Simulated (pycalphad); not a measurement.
Source of the numbers: pycalphad with the COST 507 light-alloy database (1999); pressure 1 atm. These are 1990s assessments: newer ones move some temperatures and phases. Diffusion is slow at the low end, where real alloys seldom reach equilibrium.

Q: How does the equilibrium phase assembly of Al-27.6Ce (at.%) change on cooling from 1477 °C to 227 °C?

A: 
```csv
T (°C),phases above,phases below
1451.9,liquid,AL2_CEND + liquid
1237.5,AL2_CEND + liquid,AL11_CEND3H + AL2_CEND
1134.9,AL11_CEND3H + AL2_CEND,AL2_CEND + AL3_CEND
```
Changes were sought between steps of 25 K, so a narrower field can be missed.

Database names, with the compositions (at.%) that they take in these runs: AL2_CEND: Al 67 Ce 33; AL11_CEND3H: Al 79 Ce 21; AL3_CEND: Al 75 Ce 25.
